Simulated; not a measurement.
## Worked example: self-consistent single point of a (110) slab of GaAs (cut from a parent of space group no. 216; 8 atoms in the cell) in the unnamed code

Method of the run: PBEsol, PAW files made with PBE (plane waves; the unnamed code).

Input:

Input for the unnamed code:
```yaml
crystal:
  lattice:
    - [5.678250, 0.000000, 0.000000]
    - [0.000000, 4.015129, 0.000000]
    - [0.000000, 0.000000, 20.022718]
  atoms:
    - { symbol: As, position: [0.250000, 0.250000, 0.349603] }
    - { symbol: As, position: [0.750000, 0.750000, 0.449869] }
    - { symbol: As, position: [0.250000, 0.250000, 0.550135] }
    - { symbol: As, position: [0.750000, 0.750000, 0.650397] }
    - { symbol: Ga, position: [0.000000, 0.250000, 0.449869] }
    - { symbol: Ga, position: [0.500000, 0.750000, 0.349603] }
    - { symbol: Ga, position: [0.000000, 0.250000, 0.650397] }
    - { symbol: Ga, position: [0.500000, 0.750000, 0.550135] }
basis:
  ecutwfc: 30.9 Ry
kpoints:
  mp_grid: { grid: [3, 5, 1] }
hamiltonian:
  xc: pbesol
  pseudopotentials: { paw: { folder: ./paw }, kind: paw }
scf:
  occupations: { method: fermi_dirac, width: 0.0015 Ry }
output:
  forces: true
  eigenvalues: true
  stress: true
```

Log, with long lists cut:

```
WARN the atoms were moved onto the symmetric positions of the space group found under crystal.symmetry.tolerance 1.0e-5 (fractional …
WARN dft: RAYON_NUM_THREADS=1 ignored (pool sized by the plan → 1); use --threads N
Pseudopotentials: kind: paw
Pseudopotential: As, paw, valence charge 15
Pseudopotential: Ga, paw, valence charge 13
Crystal: 8 atoms, lattice volume = 456.496 Å³
Basis set: ecut = 420.4159175005146 eV, 9001 PW (Γ), exchange–correlation on 80×54×270 points (8 copies of the dense FFT grid, shifted against one another)
Bands: 68, of which v1, the nominal top of the filled ones, is band 56 counted from 1 (55 counted from 0)
Symmetry: 4 space group operations
Space group: Pmn21 (ITA 31), of the structure as read, at distance tolerance 7.7e-5 Å
k-points: 6 of 15 (time reversal used)
PAW frozen core: As, regenerated for the run's functional, and the local potential with it
PAW frozen core: Ga, regenerated for the run's functional, and the local potential with it
Initial density: superposition of atomic densities (neutral atoms: chi_scale 0, normalization atom)
Initial wavefunctions: pseudopotential atomic-orbital guess
Eigensolver: davidson
Functional: x = pbesol(κ = 0.804, μ = 0.12345679012345678), c = pbesol(β = 0.046)
SCF iter   1: F=—  HF=-34225.418840 eV  |F-HF|=—  |Δ(HF+E_count)|=         —  Δρ=2.48e-2  dr2=4.74e0  ethr=3.10e-3  ⟨swp⟩=6.2  Hψ=1608  notcnv=0  defer=4
all-band conjugate gradients solve this SCF's bands
preconditioner: auto → Resta (q_TF=auto, 2.159 Å⁻¹)
SCF iter   2: F=—  HF=-34224.291185 eV  |F-HF|=—  |Δ(HF+E_count)|=    1.13e0  Δρ=1.19e-2  dr2=5.52e-1  ethr=3.10e-3  ⟨swp⟩=4.0  Hψ=769  notcnv=0  defer=33
SCF iter   3: F=—  HF=-34224.213244 eV  |F-HF|=—  |Δ(HF+E_count)|=   7.79e-2  Δρ=5.37e-3  dr2=1.58e-1  ethr=4.93e-4  ⟨swp⟩=3.0  Hψ=613  notcnv=0  defer=33
SCF iter   4: F=—  HF=-34224.202865 eV  |F-HF|=—  |Δ(HF+E_count)|=   1.04e-2  Δρ=1.66e-3  dr2=4.65e-2  ethr=1.41e-4  ⟨swp⟩=3.2  Hψ=700  notcnv=0  defer=33
SCF iter   5: F=—  HF=-34224.197145 eV  |F-HF|=—  |Δ(HF+E_count)|=   5.72e-3  Δρ=6.56e-4  dr2=3.57e-3  ethr=4.15e-5  ⟨swp⟩=3.7  Hψ=637  notcnv=0  defer=33
SCF iter   6: F=—  HF=-34224.196851 eV  |F-HF|=—  |Δ(HF+E_count)|=   2.94e-4  Δρ=1.82e-4  dr2=1.25e-4  ethr=3.19e-6  ⟨swp⟩=2.0  Hψ=628  notcnv=0  defer=33
SCF iter   7: F=—  HF=-34224.196989 eV  |F-HF|=—  |Δ(HF+E_count)|=   1.37e-4  Δρ=7.97e-5  dr2=2.79e-5  ethr=1.12e-7  ⟨swp⟩=2.0  Hψ=590  notcnv=0  defer=33
SCF iter   8: F=—  HF=-34224.197037 eV  |F-HF|=—  |Δ(HF+E_count)|=   4.88e-5  Δρ=2.43e-5  dr2=2.18e-6  ethr=2.49e-8  ⟨swp⟩=2.0  Hψ=667  notcnv=0  defer=33
SCF iter   9: F=—  HF=-34224.197039 eV  |F-HF|=—  |Δ(HF+E_count)|=   1.64e-6  Δρ=5.13e-6  dr2=1.46e-7  ethr=1.95e-9  ⟨swp⟩=2.0  Hψ=711  notcnv=0  defer=33
SCF iter  10: F=-34224.197039 eV  HF=-34224.197039 eV  |F-HF|=4.23e-8  |Δ(HF+E_count)|=   4.71e-8  Δρ=2.29e-6  dr2=2.80e-8  ethr=8.93e-11  ⟨swp⟩=13.5  Hψ=2136  notcnv=0
SCF 1 converged in 10 iterations: F = -34224.197039 eV  dr2 = 2.80e-8
SCF converged after 10 iterations
Free energy (F): -34224.197039 eV
Harris-Foulkes:  -34224.197039 eV  (|F-HF|=4.23e-8)
Internal energy: -34224.197039 eV  (E = F + TS)
E sigma→0 (E₀):  -34224.197039 eV
Entropy (-TS):   -0.000000 eV (-0.000 meV/atom)
Fermi energy:    0.438179 eV
--- Per-component energies (eV) ---
  E_band       = -2122.185777
  E_kinetic    = 832.266613
  E_local      = -76368.835392  (includes V_loc(G=0)·N_el)
  E_nonlocal   = -1942.028730
  E_hartree    = 38967.860645
  E_xc         = -527.612273
  E_vxc        = -513.859477  (∫ρ·V_xc dr)
  E_paw        = -15684.084503  (= ΣΔE_a)
  E_vpaw       = -2065.428229  (= ΣTr[D̂ρ^β])
  E_aug_tail   = -0.000851  (compensation charges beyond the density's cutoff)
  E_ewald      = 20490.919814
  E_core_change = 7.317637  (= ΣΔE_core)
  E_smearing   = -0.000000  (= −TS)
  E_closure    = -0.000000  (closes the sum)
  Σ components = -34224.197039   (vs F -34224.197039, Δ=0.00e0)
--- Forces (eV/Å), atoms counted from 1 ---
  atom   1  As     0.17530789     0.00000000    -1.04425667
  atom   2  As     0.58940915     0.00000000    -0.58153342
  atom   3  As     0.58940915     0.00000000     0.58153342
  atom   4  As     0.17530789     0.00000000     1.04425667
  atom   5  Ga     0.07115432    -0.00000000    -0.00126986
  atom   6  Ga    -0.83586407     0.00000000     1.22932854
  atom   7  Ga    -0.83586407     0.00000000    -1.22932854
  atom   8  Ga     0.07115432    -0.00000000     0.00126986
  max |Σ_I F_I| component: 1.46e-5 eV/Å
--- Stress (GPa, compression-positive) ---
       -0.891524       0.000000       0.000000
        0.000000      -0.786954       0.000000
        0.000000       0.000000       0.019494
  P = ⅓ Tr σ = -0.5530 GPa (-5.530 kbar)
  The stress holds the Pulay correction. Without it, at fixed plane waves, as pw.x and ABINIT print it: P = -0.5643 GPa
--- Band table (eV; the first three rows and the last of 6) ---
  k-point 0: bands = ["-35.0258", "-35.0251", "-35.0213", "-35.0208", "-35.0131", "-35.0129", "-35.0069", "-35.0063", "-35.0025", "-35.0022", "-34.5518", "-34.5518", "-34.5464", "-34.5464", "-34.4830", "-34.4830", "-34.4613", "-34.4613", "-34.4469", [...]
  k-point 1: bands = ["-35.0256", "-35.0250", "-35.0211", "-35.0207", "-35.0132", "-35.0130", "-35.0069", "-35.0064", "-35.0022", "-35.0020", "-34.5515", "-34.5515", "-34.5466", "-34.5466", "-34.4830", "-34.4830", "-34.4614", "-34.4614", "-34.4467", [...]
  k-point 2: bands = ["-35.0253", "-35.0250", "-35.0209", "-35.0207", "-35.0133", "-35.0132", "-35.0070", "-35.0068", "-35.0016", "-35.0015", "-34.5510", "-34.5510", "-34.5468", "-34.5468", "-34.4829", "-34.4829", "-34.4616", "-34.4616", "-34.4464", [...]
  k-point 5: bands = ["-35.0252", "-35.0251", "-35.0208", "-35.0208", "-35.0133", "-35.0133", "-35.0070", "-35.0069", "-35.0016", "-35.0016", "-34.5510", "-34.5510", "-34.5468", "-34.5468", "-34.4829", "-34.4829", "-34.4616", "-34.4616", "-34.4464", [...]
```

The run converged in 10 iterations.

The starting cell has typed, rounded lattice constants, without a prior relaxation at this level. The slab is cut from that crystal, and its faces are unrelaxed. Its lattice was rescaled by up to half a per cent. Spin polarisation is off, though cut faces can carry moments; a gap of a slab can lie between surface states. Forces in this geometry exceed 1 eV/Å. Another mesh or the band path of this cell gives a smaller gap, so this value is not converged in the mesh.
